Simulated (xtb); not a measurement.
Input for xtb: GFN1-xTB on C4H10O (SMILES CCOCC), a point of a torsion scan.

```
$ xtb mol.xyz --gfn 1 --sp --chrg 0 --uhf 0
15

C      2.42426839    -0.32989655     0.15023768
C      1.14533429     0.49625648     0.01513849
O      0.05350968    -0.04571953     0.72839592
C      0.02873792     0.21867057     2.11532777
C     -0.47416856     1.62122887     2.45639530
H      2.79454765    -0.31647191     1.17279035
H      2.22836208    -1.36057349    -0.13376117
H      3.19286663     0.07828258    -0.50041929
H      1.33647630     1.53363044     0.31876153
H      0.82174465     0.49843405    -1.02958291
H      1.01849984     0.05794533     2.56258452
H     -0.65897679    -0.52526182     2.52712452
H     -0.57007836     1.72170485     3.53408769
H     -1.44489003     1.78639033     1.99615327
H      0.21354581     2.38406483     2.09869487
```

The log:

```
[...]
           -------------------------------------------------
          |                Calculation Setup                |
           -------------------------------------------------



           -------------------------------------------------
          |                 G F N 1 - x T B                 |
           -------------------------------------------------

        Reference                      10.1021/acs.jctc.7b00118
      * Hamiltonian:
        H0-scaling (s, p, d)           1.850000    2.250000    2.000000
        zeta-weighting                 0.000000
      * Dispersion:
        s8                             2.400000
        a1                             0.630000
        a2                             5.000000
        s9                             0.000000
      * Repulsion:
        kExp                           1.500000
        rExp                           1.000000
      * Coulomb:
        alpha                          2.000000
        third order                    atomic
        anisotropic                    false
      * Halogen bond correction:
        rad-scale                      1.300000
        damping                        0.440000


          ...................................................
          :                      SETUP                      :
          :.................................................:
          :  # basis functions                  40          :
          :  # atomic orbitals                  40          :
          :  # shells                           30          :
          :  # electrons                        32          :
          :  # halogen bonds                     0          :
          :  max. iterations                   250          :
          :  Hamiltonian                  GFN1-xTB          :
          :  restarted?                      false          :
          :  GBSA solvation                  false          :
          :  PC potential                    false          :
          :  electronic temp.          300.0000000     K    :
          :  accuracy                    1.0000000          :
          :  -> integral cutoff          0.2500000E+02      :
          :  -> integral neglect         0.1000000E-07      :
          :  -> SCF convergence          0.1000000E-05 Eh   :
          :  -> wf. convergence          0.2000000E-04 e    :
          :  Broyden damping             0.4000000          :
          :  net charge                          0          :
          :  unpaired electrons                  0          :
          ...................................................

 iter      E             dE          RMSdq      gap      omega  full diag
   1    -18.7077027 -0.187077E+02  0.743E+00    7.92       0.0  T
   2    -18.7585758 -0.508731E-01  0.448E+00    8.12       1.0  T
   3    -18.7592205 -0.644625E-03  0.810E-01    8.29       1.0  T
   4    -18.7601512 -0.930757E-03  0.875E-02    8.26       1.0  T
   5    -18.7601892 -0.379642E-04  0.283E-02    8.24       1.0  T
   6    -18.7601975 -0.834305E-05  0.404E-03    8.24       6.4  T
   7    -18.7601977 -0.132458E-06  0.462E-04    8.24      55.9  T
   8    -18.7601977 -0.256435E-08  0.784E-05    8.24     329.3  T
   9    -18.7601977 -0.263292E-10  0.358E-05    8.24     722.0  T

   *** convergence criteria satisfied after 9 iterations ***

         #    Occupation            Energy/Eh            Energy/eV
      -------------------------------------------------------------
         1        2.0000           -0.7798529             -21.2209
       ...           ...                  ...                  ...
        10        2.0000           -0.5322376             -14.4829
        11        2.0000           -0.5122622             -13.9394
        12        2.0000           -0.5066885             -13.7877
        13        2.0000           -0.5001614             -13.6101
        14        2.0000           -0.4833181             -13.1518
        15        2.0000           -0.4640357             -12.6271
        16        2.0000           -0.4360882             -11.8666 (HOMO)
        17                         -0.1333665              -3.6291 (LUMO)
        18                         -0.1262120              -3.4344
        19                         -0.1176811              -3.2023
        20                         -0.1023661              -2.7855
        21                         -0.0881377              -2.3983
       ...                                ...                  ...
        40                          0.4642055              12.6317
      -------------------------------------------------------------
                  HL-Gap            0.3027217 Eh            8.2375 eV
             Fermi-level           -0.2847273 Eh           -7.7478 eV

 SCC (total)                   0 d,  0 h,  0 min,  0.014 sec
 SCC setup                      ...        0 min,  0.000 sec (  1.312%)
 Dispersion                     ...        0 min,  0.000 sec (  0.526%)
 classical contributions        ...        0 min,  0.000 sec (  0.166%)
 integral evaluation            ...        0 min,  0.004 sec ( 28.338%)
 iterations                     ...        0 min,  0.004 sec ( 30.398%)
 molecular gradient             ...        0 min,  0.005 sec ( 38.003%)
 printout                       ...        0 min,  0.000 sec (  1.152%)

         :::::::::::::::::::::::::::::::::::::::::::::::::::::
         ::                     SUMMARY                     ::
         :::::::::::::::::::::::::::::::::::::::::::::::::::::
         :: total energy             -18.558498009074 Eh    ::
         :: gradient norm              0.010740339544 Eh/a0 ::
         :: HOMO-LUMO gap              8.237477475979 eV    ::
         ::.................................................::
         :: SCC energy               -18.760197655880 Eh    ::
         :: -> electrostatic           0.039936833594 Eh    ::
         :: repulsion energy           0.206133233764 Eh    ::
         :: dispersion energy         -0.004433586959 Eh    ::
         :: halogen bond corr.         0.000000000000 Eh    ::
         :: add. restraining           0.000000000000 Eh    ::
         :: total charge              -0.000000000000 e     ::
         :::::::::::::::::::::::::::::::::::::::::::::::::::::

           -------------------------------------------------
          |                Property Printout                |
           -------------------------------------------------

    * Orbital Energies and Occupations

         #    Occupation            Energy/Eh            Energy/eV
      -------------------------------------------------------------
         1        2.0000           -0.7798529             -21.2209
       ...           ...                  ...                  ...
         4        2.0000           -0.6376238             -17.3506
         5        2.0000           -0.6100511             -16.6003
         6        2.0000           -0.5931486             -16.1404
         7        2.0000           -0.5864336             -15.9577
         8        2.0000           -0.5559860             -15.1291
         9        2.0000           -0.5361253             -14.5887
        10        2.0000           -0.5322376             -14.4829
        11        2.0000           -0.5122622             -13.9394
        12        2.0000           -0.5066885             -13.7877
        13        2.0000           -0.5001614             -13.6101
        14        2.0000           -0.4833181             -13.1518
        15        2.0000           -0.4640357             -12.6271
        16        2.0000           -0.4360882             -11.8666 (HOMO)
        17                         -0.1333665              -3.6291 (LUMO)
        18                         -0.1262120              -3.4344
Note: The following floating-point exceptions are signalling: IEEE_DENORMAL
normal termination of xtb
        19                         -0.1176811              -3.2023
        20                         -0.1023661              -2.7855
        21                         -0.0881377              -2.3983
        22                         -0.0687527              -1.8709
        23                         -0.0628828              -1.7111
        24                         -0.0543768              -1.4797
        25                         -0.0434965              -1.1836
        26                         -0.0311605              -0.8479
        27                          0.0705569               1.9200
       ...                                ...                  ...
        40                          0.4642055              12.6317
      -------------------------------------------------------------
                  HL-Gap            0.3027217 Eh            8.2375 eV
             Fermi-level           -0.2847273 Eh           -7.7478 eV

  Mulliken/CM5 charges         n(s)   n(p)   n(d)
     1C    -0.10934 -0.25958   1.012  3.098  0.000
     2C     0.20082  0.11657   0.988  2.811  0.000
     3O    -0.46566 -0.56950   1.685  4.781  0.000
     4C     0.20092  0.11670   0.988  2.811  0.000
     5C    -0.10953 -0.25980   1.012  3.098  0.000
     6H     0.03195  0.08559   0.968  0.000  0.000
     7H     0.04165  0.09569   0.958  0.000  0.000
     8H     0.02904  0.08113   0.971  0.000  0.000
     9H     0.01017  0.07286   0.990  0.000  0.000
    10H     0.02849  0.09246   0.972  0.000  0.000
    11H     0.01006  0.07269   0.990  0.000  0.000
    12H     0.02867  0.09268   0.971  0.000  0.000
    13H     0.02919  0.08127   0.971  0.000  0.000
    14H     0.04165  0.09568   0.958  0.000  0.000
    15H     0.03192  0.08555   0.968  0.000  0.000

Wiberg/Mayer (AO) data.
largest (>0.10) Wiberg bond orders for each atom

 ---------------------------------------------------------------------------
     #   Z sym  total        # sym  WBO       # sym  WBO       # sym  WBO
 ---------------------------------------------------------------------------
     1   6 C    3.996 --     2 C    1.006     8 H    0.988     7 H    0.986
                             6 H    0.985
     2   6 C    3.924 --     1 C    1.006    10 H    0.975     9 H    0.973
                             3 O    0.947
     3   8 O    2.024 --     4 C    0.947     2 C    0.947
     4   6 C    3.924 --     5 C    1.006    12 H    0.975    11 H    0.973
                             3 O    0.947
     5   6 C    3.996 --     4 C    1.006    13 H    0.987    14 H    0.986
                            15 H    0.985
     6   1 H    1.006 --     1 C    0.985
     7   1 H    1.006 --     1 C    0.986
     8   1 H    1.005 --     1 C    0.988
     9   1 H    1.010 --     2 C    0.973
    10   1 H    1.019 --     2 C    0.975
    11   1 H    1.010 --     4 C    0.973
    12   1 H    1.019 --     4 C    0.975
    13   1 H    1.005 --     5 C    0.987
    14   1 H    1.006 --     5 C    0.986
    15   1 H    1.006 --     5 C    0.985
 ---------------------------------------------------------------------------

Topologies differ in total number of bonds
Writing topology from bond orders to xtbtopo.mol

 dipole moment from electron density (au)
     X       Y       Z
   0.5664   0.4292   0.3586  total (Debye):    2.023


           -------------------------------------------------
          | TOTAL ENERGY              -18.558498009074 Eh   |
          | GRADIENT NORM               0.010740339544 Eh/α |
          | HOMO-LUMO GAP               8.237477475979 eV   |
           -------------------------------------------------

------------------------------------------------------------------------
------------------------------------------------------------------------
 total:
 SCF:
```

The run finished.

Cost: about 0.04 core-seconds (a rough figure).
